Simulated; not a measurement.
Unnamed-code run on BBr3 (Pm-3m, 4 atoms in the cell): self-consistent single point.

Method: PBE (plane waves, PAW; the unnamed code).

```
BBr3
1.0
    4.07647     0.00000     0.00000
    0.00000     4.07647     0.00000
    0.00000     0.00000     4.07647
B Br
1 3
Direct
  0.00000   0.00000   0.00000
  0.50000   0.00000   0.00000
  0.00000   0.00000   0.50000
  0.00000   0.50000   0.00000
```

Reference input (self-consistent single point, DFT, PBE, plane waves, default PAW files): kpoints.mp_grid.grid = 8 8 8; hamiltonian.xc = pbe; hamiltonian.pseudopotentials = {kind: paw} (the program's default PAW files); scf.occupations.method = gaussian; scf.occupations.width = 0.0073 Ry. This run's input differs from it in these lines:

Input for the unnamed code:
```diff
@@ -11,3 +11,3 @@
 kpoints:
-  mp_grid: { grid: [8, 8, 8] }
+  mp_grid: { grid: [11, 11, 11] }
 hamiltonian:
```

Output, abridged:

```
SCF iter   1: F=—  HF=-8499.641263 eV  |F-HF|=—  |Δ(HF+E_count)|=         —  Δρ=9.88e-3  dr2=1.09e-1  ethr=1.77e-3  ⟨swp⟩=7.3  Hψ=6126  notcnv=0
all-band conjugate gradients solve this SCF's bands
preconditioner: auto → LDOS
SCF iter   2: F=—  HF=-8499.614169 eV  |F-HF|=—  |Δ(HF+E_count)|=   2.71e-2  Δρ=1.86e-3  dr2=1.48e-3  ethr=4.56e-4  ⟨swp⟩=2.9  Hψ=1995  notcnv=0  defer=6
SCF iter   3: F=—  HF=-8499.614024 eV  |F-HF|=—  |Δ(HF+E_count)|=   1.45e-4  Δρ=4.69e-4  dr2=1.70e-4  ethr=6.16e-6  ⟨swp⟩=2.2  Hψ=1601  notcnv=0  defer=6
SCF iter   4: F=—  HF=-8499.613994 eV  |F-HF|=—  |Δ(HF+E_count)|=   3.04e-5  Δρ=4.52e-5  dr2=1.93e-6  ethr=7.10e-7  ⟨swp⟩=2.2  Hψ=1518  notcnv=0  defer=6
SCF iter   5: F=—  HF=-8499.613941 eV  |F-HF|=—  |Δ(HF+E_count)|=   5.29e-5  Δρ=1.11e-5  dr2=7.43e-8  ethr=8.06e-9  ⟨swp⟩=2.7  Hψ=1731  notcnv=0  defer=6
SCF iter   6: F=-8499.613941 eV  HF=-8499.613941 eV  |F-HF|=1.89e-10  |Δ(HF+E_count)|=   2.30e-8  Δρ=1.14e-6  dr2=1.05e-9  ethr=3.10e-10  ⟨swp⟩=5.2  Hψ=5093  notcnv=0
SCF 1 converged in 6 iterations: F = -8499.613941 eV  dr2 = 1.05e-9
Free energy (F): -8499.613941 eV
Internal energy: -8499.602074 eV  (E = F + TS)
E sigma→0 (E₀):  -8499.608008 eV
Entropy (-TS):   -0.011867 eV (-2.967 meV/atom)
Fermi energy:    8.928548 eV
--- Forces (eV/Å), atoms counted from 1 ---
  atom   1  B     -0.00000000     0.00000000    -0.00000000
   [... zero for the other atoms too ...]
--- Stress (GPa, compression-positive) ---
       46.057029       0.000000       0.000000
        0.000000      46.057029       0.000000
        0.000000       0.000000      46.057029
  P = ⅓ Tr σ = 46.0570 GPa (460.570 kbar)
  The stress holds the Pulay correction. Without it, at fixed plane waves, as pw.x and ABINIT print it: P = 45.9982 GPa
```

The run converged in 6 iterations. Against the reference run the free energy drops by 4.2 meV/atom and the pressure goes from 46.26 to 46.06 GPa.

The starting cell was generated: these elements placed on a structure prototype, without a prior relaxation; it need not be a known phase or ordering of this composition. Its lattice was rescaled by a random factor within 2.5 % of one. With a pressure of about 46 GPa the cell is away from its equilibrium volume at this level. The unnamed code's pressure includes its estimate of the finite-basis (Pulay) stress. The run gives no clean gap (levels at the Fermi energy touch, overlap or are partly filled at this smearing), which alone does not show that the compound is a metal.
